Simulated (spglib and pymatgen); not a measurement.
# SnPbS$_{2}$ in Pmc2₁

Space group Pmc2₁ (No. 26); a = 4.0999 Å, b = 4.4253 Å, c = 11.7017 Å, α = β = γ = 90.00°

```
atom  site  symmetry       x       y       z
----  ----  --------  ------  ------  ------
Sn      2b       m..  0.5000  0.3701  0.3730
Pb      2a       m..  0.0000  0.1399  0.6175
S       2a       m..  0.0000  0.2420  0.8554
S       2b       m..  0.5000  0.2863  0.1541
```

Q: Do the factor-group analysis of the Γ-point phonons.

A: Point group mm2, 8 atoms in the primitive cell, 24 modes. Γ = 8A1 + 4A2 + 4B1 + 8B2. Acoustic: A1 + B1 + B2. IR active: 7A1 + 3B1 + 7B2. Raman active: 7A1 + 4A2 + 3B1 + 7B2. Silent: none. (Labels as in phonopy's character tables, standard setting.)

Coordinates from mp-1218951 of the Materials Project (computed, not measured). Worked out with spglib and pymatgen to 0.01 Å.
